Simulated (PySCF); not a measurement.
Gas-phase reaction: Si2C + 3 C3H8 ⇌ 2 (CH3)3Si + C4H6 (butadiene)

Method: PySCF energies plus ideal-gas RRHO corrections (1 bar). † marks an energy on the PBE0/def2-TZVP geometry and frequencies; other levels use their own. MP2 freezes the core. 6-31G* has spherical d functions here. Open shells (unrestricted): (CH3)3Si (multiplicity 2); the rest are closed-shell singlets. B3LYP is the form with VWN-RPA correlation. (CH3)3Si: computed as isolated molecules; such fragments, hydroxides, amides, oligomers or adducts are transient or little studied in the gas. MP2 isn't extrapolated to the basis-set limit. Warning, point group unlike the PBE0 one: Si2C (HF/6-31G*).

```json
[
 {"level": "B3LYP/def2-TZVP†", "ΔH°(298 K), kJ": "[?]"},
 {"level": "BLYP/def2-TZVP†", "ΔH°(298 K), kJ": "-74"},
 {"level": "HF/6-31G*", "ΔH°(298 K), kJ": "-106"},
 {"level": "MP2/def2-TZVPP†", "ΔH°(298 K), kJ": "[?]"},
 {"level": "PBE/def2-SVP", "ΔH°(298 K), kJ": "-77"},
 {"level": "PBE0/def2-SVP†", "ΔH°(298 K), kJ": "[?]"},
 {"level": "PBE0/def2-TZVP", "ΔH°(298 K), kJ": "[?]"},
 {"level": "r2SCAN/def2-TZVP†", "ΔH°(298 K), kJ": "-147"}
]
```

Question: What belongs in the gaps?

Answer: 
- B3LYP/def2-TZVP†, ΔH°(298 K), kJ: -87
- MP2/def2-TZVPP†, ΔH°(298 K), kJ: -78
- PBE0/def2-SVP†, ΔH°(298 K), kJ: -90
- PBE0/def2-TZVP, ΔH°(298 K), kJ: -113
